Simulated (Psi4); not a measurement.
A dimer, H3N ··· C3H9Al (SMILES N and [CH3][Al]([CH3])[CH3]); the first 4 atoms form monomer A.

```
17

N      0.0009    -0.0022     0.2791
H     -0.6331    -0.6982    -0.0965
H     -0.2892     0.8982    -0.0851
H      0.9214    -0.1978    -0.0975
C      1.7801     1.2871     1.7157
Al     0.2536     0.0951     2.0559
C     -1.5473     0.8475     2.2960
C      0.5278    -1.8497     2.1538
H      1.8883     2.0319     2.5254
H      1.6235     1.8716     0.7903
H      2.7429     0.7597     1.6165
H     -1.5838     1.9467     2.2219
H     -2.2485     0.4387     1.5453
H     -1.9644     0.5651     3.2801
H      1.2498    -2.1061     2.9508
H      0.9691    -2.2333     1.2155
H     -0.3958    -2.4202     2.3451
```

Question: What interaction energy does Psi4 with SAPT0/jun-cc-pVDZ, frozen core give, and which attractive term is the largest?

Answer: Total -10.42 kJ/mol: electrostatics -473.61, exchange 642.17, induction -112.17, dispersion -66.82. The most attractive term is electrostatics.
